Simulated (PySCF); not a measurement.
Gas-phase reaction: NH + SiHCl2 + 2 H2SiNH → 2 SiH2ClNH2 + SiN

Computed with PySCF (xtb for GFN2) and rigid-rotor harmonic-oscillator thermochemistry at 1 bar. † marks an energy on the PBE0/def2-TZVP geometry and frequencies; other levels use their own. Open shells (unrestricted): NH (multiplicity 3), SiHCl2 (multiplicity 2), SiN (multiplicity 2); the rest are closed-shell singlets. GFN2 has no spin-polarisation term. B3LYP is the form with VWN-RPA correlation. SiHCl2, H2SiNH, SiH2ClNH2: computed as isolated molecules; such fragments, hydroxides, amides, oligomers or adducts are transient or little studied in the gas. The harmonic model lacks anharmonicity and excited electronic states, which grow with temperature; levels with a mode under 35 cm⁻¹ are left out. Internal rotation in SiH2ClNH2 is treated as a harmonic vibration of one conformer, which makes the entropy rough.

ΔH° and ΔS° at 298 K: B3LYP/def2-TZVP† -507 kJ, -164 J/K; BLYP/def2-TZVP† -499 kJ, -164 J/K; GFN2-xTB -577 kJ, -158 J/K; M06-2X/def2-TZVP† -541 kJ, -164 J/K.

Question: With the heat capacities included, give log10 K (1 bar) at 1000, 1200, 1600, 1800, 2500 K from B3LYP/def2-TZVP†, BLYP/def2-TZVP†, GFN2-xTB, M06-2X/def2-TZVP†.

Answer: 
| T (K) | B3LYP/def2-TZVP† | BLYP/def2-TZVP† | GFN2-xTB | M06-2X/def2-TZVP† |
|---|---|---|---|---|
| 1000 | 17.8 | 17.4 | 21.8 | 19.6 |
| 1200 | 13.4 | 13.1 | 16.8 | 14.9 |
| 1600 | 8.0 | 7.7 | 10.6 | 9.0 |
| 1800 | 6.1 | 5.9 | 8.5 | 7.1 |
| 2500 | 2.1 | 1.9 | 4.0 | 2.8 |
